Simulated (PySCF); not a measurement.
Gas-phase reaction: 2 SnCl2 + 6 O → Sn2O2 + 4 ClO

Computed with PySCF (xtb for GFN2) and rigid-rotor harmonic-oscillator thermochemistry at 1 bar. † marks an energy on the PBE0/def2-TZVP geometry and frequencies; other levels use their own. Open shells (unrestricted): O (multiplicity 3, electronic degeneracy 9), ClO (multiplicity 2, electronic degeneracy 4); the rest are closed-shell singlets. GFN2 has no spin-polarisation term. Spin-orbit splitting is ignored; it lowers the true energy and changes the entropy of O, ClO. B3LYP is the form with VWN-RPA correlation. Sn: scalar-relativistic def2 core potential, no spin-orbit coupling. Sn2O2: computed as isolated molecules; such fragments, hydroxides, amides, oligomers or adducts are transient or little studied in the gas. The harmonic model lacks anharmonicity and excited electronic states, which grow with temperature; levels with a mode under 35 cm⁻¹ are left out. Soft modes under 120 cm⁻¹ make the harmonic entropy rough for SnCl2.

| level | ΔE electronic, kJ | ΔH°(298 K), kJ | ΔS°(298 K), J/K | ΔG°(1000 K), kJ |
|---|---|---|---|---|
| B3LYP/def2-TZVP† | -935 | -922 | -362 | -545 |
| BLYP/def2-TZVP† | -1115 | -1102 | -362 | -725 |
| GFN2-xTB | -2667 | -2657 | -354 | -2289 |
| M06-2X/def2-TZVP† | -896 | -882 | -362 | -506 |
| PBE/def2-SVP | -1090 | -1079 | -357 | -709 |
| PBE/def2-TZVP† | -1200 | -1187 | -362 | -811 |
| PBE0/def2-QZVP† | -932 | -918 | -362 | -542 |
| PBE0/def2-TZVP | -913 | -900 | -362 | -524 |
| LDA/def2-TZVP† | -1625 | -1612 | -362 | -1235 |
| ωB97M-V/def2-TZVP† | -928 | -915 | -362 | -538 |
ΔH° is lowest at GFN2-xTB and highest at M06-2X/def2-TZVP†. No reference value is set beside these.
